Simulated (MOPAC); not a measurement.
MOPAC input (PM6):

```
PM6 FORCE THERMO(298,298) PRECISE LET GEO-OK AUX(PRECISION=9) THREADS=1
C2H2Cl2

C    -1.73741260 1   -0.03819155 1    0.20780900 1
C    -0.41971902 1   -0.00922501 1    0.05020169 1
Cl    0.56731977 1   -1.40610079 1    0.04035758 1
Cl    0.48035834 1    1.42912876 1   -0.16566884 1
H    -2.35438478 1    0.85319925 1    0.21257087 1
H    -2.29889065 1   -0.95549661 1    0.34400043 1
```

Output:

```
 *******************************************************************************
 **                                                                           **
 **                              MOPAC v23.2.5                                **
 **                                                                           **
 *******************************************************************************
 ** MOPAC's Digital Object Identifier: https://doi.org/10.5281/zenodo.6511958 **
 **                                                                           **
 ** Please cite the open-source release paper for use of this MOPAC version:  **
 ** J. E. Moussa and J. J. P. Stewart (2026)                                  **
 ** MOPAC: An open-source semiempirical molecular orbital program             **
 ** J. Open Source Softw., 11(119), 8025, https://doi.org/10.21105/joss.08025 **
 *******************************************************************************

                              PM6 CALCULATION RESULTS

 *******************************************************************************
 *  PM6        - The PM6 Hamiltonian to be used
 *  GEO-OK     - OVERRIDE INTERATOMIC DISTANCE AND OTHER SAFETY CHECKS
 *  LET        - OVERRIDE SOME SAFETY CHECKS
 *  PRECISE    - TIGHTER CRITERIA TO BE USED
 *  FORCE      - FORCE CALCULATION SPECIFIED
 *  AUX        - OUTPUT AUXILIARY INFORMATION
 *  THERMO     - THERMODYNAMIC QUANTITIES TO BE CALCULATED
 *******************************************************************************
PM6 FORCE THERMO(298,298) PRECISE LET GEO-OK AUX(PRECISION=9) THREADS=1
 C2H2Cl2

   ATOM   CHEMICAL          X               Y               Z
  NUMBER   SYMBOL      (ANGSTROMS)     (ANGSTROMS)     (ANGSTROMS)

     1       C         -1.73741260  *  -0.03819155  *   0.20780900  *
     2       C         -0.41971902  *  -0.00922501  *   0.05020169  *
     3      Cl          0.56731977  *  -1.40610079  *   0.04035758  *
     4      Cl          0.48035834  *   1.42912876  *  -0.16566884  *
     5       H         -2.35438478  *   0.85319925  *   0.21257087  *
     6       H         -2.29889065  *  -0.95549661  *   0.34400043  *

          CARTESIAN COORDINATES

    NO.       ATOM           X           Y           Z

     1         C         -1.7374     -0.0382      0.2078
     2         C         -0.4197     -0.0092      0.0502
     3        Cl          0.5673     -1.4061      0.0404
     4        Cl          0.4804      1.4291     -0.1657
     5         H         -2.3544      0.8532      0.2126
     6         H         -2.2989     -0.9555      0.3440

 General Reference for PM6:
 "Optimization of Parameters for Semiempirical Methods V: Modification of NDDO Approximations
 and Application to 70 Elements", J. J. P. Stewart, J. Mol. Mod., 13, 1173-1213 (2007)
 URL: https://link.springer.com/article/10.1007/s00894-007-0233-4

           Empirical Formula: C2 H2 Cl2  =     6 atoms

      MOLECULAR POINT GROUP   :   C2v

      RHF CALCULATION, NO. OF DOUBLY OCCUPIED LEVELS = 12

          HEAT OF FORMATION =      -1.317705 KCALS/MOLE
[...]
 TRAVEL (Ang.)       0.2562         C 1 -- C 2          +8.5% ( 28.6%)      0.0%
 REDUCED MASS        1.0130         C 2 -- Cl3          +0.3% (  5.6%)      0.0%
 EFFECTIVE MASS      2.8124
 FORCE CONSTANT      0.6135

 VIBRATION          8    3B2         ATOM PAIR     ENERGY CONTRIBUTION    RADIAL
 FREQUENCY          1063.36         C 1 -- H 5         +24.3% ( 64.2%)     15.0%
 TRANSITION DIPOLE   1.8314         C 1 -- H 6         +24.3% ( 64.2%)     15.0%
 TRAVEL (Ang.)       0.1830         C 1 -- C 2         +23.7% ( 63.4%)      0.0%
 REDUCED MASS        1.8936         C 2 -- Cl3         +13.8% ( 48.4%)     74.9%
 EFFECTIVE MASS      6.6715         C 2 -- Cl4         +13.8% ( 48.4%)     74.9%
 FORCE CONSTANT      1.2615

 VIBRATION          9    3A1         ATOM PAIR     ENERGY CONTRIBUTION    RADIAL
 FREQUENCY          1306.16         C 1 -- H 5         +41.3% ( 65.0%)      0.6%
 TRANSITION DIPOLE   0.2769         C 1 -- H 6         +41.3% ( 65.0%)      0.6%
 TRAVEL (Ang.)       0.3329         C 2 -- Cl4          +7.7% ( 28.1%)     38.8%
 REDUCED MASS        0.4659         C 2 -- Cl3          +7.7% ( 28.1%)     38.8%
 EFFECTIVE MASS      1.4602
 FORCE CONSTANT      0.4683

 VIBRATION         10    4A1         ATOM PAIR     ENERGY CONTRIBUTION    RADIAL
 FREQUENCY          2690.38         C 1 -- H 6         +29.0% ( 60.1%)     85.7%
 TRANSITION DIPOLE   0.5565         C 1 -- H 5         +29.0% ( 60.1%)     85.7%
 TRAVEL (Ang.)       0.1767         C 1 -- C 2         +22.2% ( 52.5%)    100.0%
 REDUCED MASS        0.8031         C 2 -- Cl4          +9.9% ( 35.1%)     32.2%
 EFFECTIVE MASS      3.9627
 FORCE CONSTANT      3.4247

 VIBRATION         11    4B2         ATOM PAIR     ENERGY CONTRIBUTION    RADIAL
 FREQUENCY          2716.59         C 1 -- H 6         +49.5% ( 72.4%)     98.5%
 TRANSITION DIPOLE   0.8880         C 1 -- H 5         +49.5% ( 72.4%)     98.5%
 TRAVEL (Ang.)       0.2205         C 1 -- C 2          +1.0% ( 10.4%)      0.0%
 REDUCED MASS        0.5105
 EFFECTIVE MASS      1.5061
 FORCE CONSTANT      2.2196

 VIBRATION         12    5A1         ATOM PAIR     ENERGY CONTRIBUTION    RADIAL
 FREQUENCY          2963.86         C 1 -- C 2         +40.7% ( 85.6%)    100.0%
 TRANSITION DIPOLE   2.2257         C 1 -- H 5         +20.7% ( 60.9%)     61.2%
 TRAVEL (Ang.)       0.0787         C 1 -- H 6         +20.7% ( 60.9%)     61.2%
 REDUCED MASS        3.6715         C 2 -- Cl4          +9.0% ( 40.2%)     31.4%
 EFFECTIVE MASS      9.2440
 FORCE CONSTANT     19.0023

      SYMMETRY NUMBER FOR POINT-GROUP C2v =  2

          SYSTEM IS A GROUND STATE

 C2H2Cl2

          MOLECULE IS NOT LINEAR

          THERE ARE 12 GENUINE VIBRATIONS IN THIS SYSTEM
          THIS THERMODYNAMICS CALCULATION IS LIMITED TO
          MOLECULES WHICH HAVE NO INTERNAL ROTATIONS

                    CALCULATED THERMODYNAMIC PROPERTIES
                                          *
   TEMP. (K)   PARTITION FUNCTION   H.O.F.    ENTHALPY  HEAT CAPACITY ENTROPY
                                   KCAL/MOL   CAL/MOLE    CAL/K/MOL  CAL/K/MOL

 298.00  VIB.     0.2058D+01                   928.9647     8.0092     4.5517
         ROT.     0.5603D+05                   888.2803     2.9808    24.7080
         INT.     0.1153D+06                  1817.2450    10.9900    29.2598
         TRA.     0.9228D+27                  1480.4672     4.9680    39.6232
         TOT.                       -1.318    3297.7122    15.9580    68.8830

   *: NOTE: HEATS OF FORMATION ARE RELATIVE TO THE
            ELEMENTS IN THEIR STANDARD STATE AT 298K
              (=  Standard Enthalpy of Formation).

            Hvib:  Zero-point energy is not included.
                   frequencies of less than zero cm-1 are not included.
            Hrot = (3/2)RT
            Htra = (3/2)RT + pV = (5/2)RT

            Heat capacity is Cp, not Cv

          For more information, see: HTTP://OpenMOPAC.net/Manual/thermochemistry.html

           FORCE CONSTANT IN CARTESIAN COORDINATES (Millidynes/A)

    ATOM   CHEMICAL       X               Y               Z
   NUMBER   SYMBOL  FORCE CONSTANT  FORCE CONSTANT  FORCE CONSTANT

      1       C       31.984992        6.639056        1.883425
      2       C       31.331690        4.916377        1.324856
      3      Cl        1.824447        3.364118        0.153172
      4      Cl        1.824475        3.364090        0.153172
      5       H        1.884594        3.007810        0.326604
      6       H        1.884619        3.007785        0.326604

 **********************
 *                    *
 * JOB ENDED NORMALLY *
 *                    *
 **********************

 == MOPAC DONE ==
```
